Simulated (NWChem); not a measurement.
Two isomers of C$_{2}$H$_{6}$O$_{2}$Si, each optimised at B3LYP/6-31G* with NWChem. Flexible species stand in one conformer each, which need not be the lowest. Pople sets run with spherical d functions.

A: O=C([SiH2]O)C
B: C[SiH2]OC=O

Q: Which is lower in energy, by how much, and how do their other properties compare?

A: B is lower by 18.2 kcal/mol in electronic energy; with zero-point energies, B − A = -17.8 kcal/mol.
```csv
,A,B
highest occupied level (eV),-6.81,-7.79
orbital gap (eV),5.47,7.73
dipole (D),2.78,2.42
highest harmonic frequency (cm⁻¹),3647,3133
zero-point energy (kcal/mol),49.1,49.4
```
